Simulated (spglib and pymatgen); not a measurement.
```cif
data_Au8Li40O32
_chemical_formula_sum 'Li40 Au8 O32'
_space_group_name_H-M_alt 'Fddd :1'
_space_group_IT_number 70
_space_group_name_Hall 'F 2 2 -1d'
_cell_length_a 5.86117
_cell_length_b 7.29734
_cell_length_c 18.81626
_cell_angle_alpha 90.000
_cell_angle_beta 90.000
_cell_angle_gamma 90.000
loop_
_atom_site_label
_atom_site_type_symbol
_atom_site_symmetry_multiplicity
_atom_site_Wyckoff_symbol
_atom_site_fract_x
_atom_site_fract_y
_atom_site_fract_z
_atom_site_occupancy
Li1 Li 8 a 0.00000 0.00000 0.00000 1
Li2 Li 16 g 0.00000 0.00000 0.35404 1
Li3 Li 16 g 0.00000 0.00000 0.14064 1
Au1 Au 8 b 0.50000 0.50000 0.50000 1
O1 O 32 h 0.25210 0.00227 0.07386 1
```

Task: Treat the ions as point charges Li +1, Au +3, O -2: what are the Madelung potentials and the lattice sum per formula unit?

Result: Ewald energy -174.29 eV per Li5AuO4 (-16816 kJ/mol). Potentials: Li (8a) -14.29 V, Li (16g at 0.000, 0.000, 0.354) -14.58 V, Li (16g at 0.000, 0.000, 0.141) -16.13 V, Au (8b) -29.38 V, O (32h) 23.09 V (zero of potential: the cell average). This is the point-charge term alone, without repulsion, polarisation or covalency.

Structure: Materials Project mp-757242, relaxed with DFT. Analysis: spglib and pymatgen, 0.01 Å.
